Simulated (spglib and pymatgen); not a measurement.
Space group P6₃/mmc (No. 194); a = 4.049 Å, b = 4.049 Å, c = 20.184 Å, α = 90.00°, β = 90.00°, γ = 120.00°

```tsv
atom	site	symmetry	x	y	z
La	2a	-3m.	0.0000	0.0000	0.0000
Zn	2d	-6m2	0.6667	0.3333	0.2500
Zn	4f	3m.	0.3333	0.6667	0.1312
P	4f	3m.	0.6667	0.3333	0.0896
P	2c	-6m2	0.3333	0.6667	0.2500
```

Task: Generate every atomic position in the conventional cell.

Result: 14 atoms, in fractional coordinates:

```csv
atom,x,y,z
La,0.0000,0.0000,0.0000
La,0.0000,0.0000,0.5000
Zn,0.3333,0.6667,0.7500
Zn,0.6667,0.3333,0.2500
Zn,0.3333,0.6667,0.1312
Zn,0.3333,0.6667,0.3688
Zn,0.6667,0.3333,0.6312
Zn,0.6667,0.3333,0.8688
P,0.3333,0.6667,0.5896
P,0.3333,0.6667,0.9104
P,0.6667,0.3333,0.0896
P,0.6667,0.3333,0.4104
P,0.3333,0.6667,0.2500
P,0.6667,0.3333,0.7500
```

The structure is the DFT-relaxed one (GGA, GGA+U or r2SCAN) of Materials Project entry mp-1211229. Worked out with spglib and pymatgen to 0.01 Å.
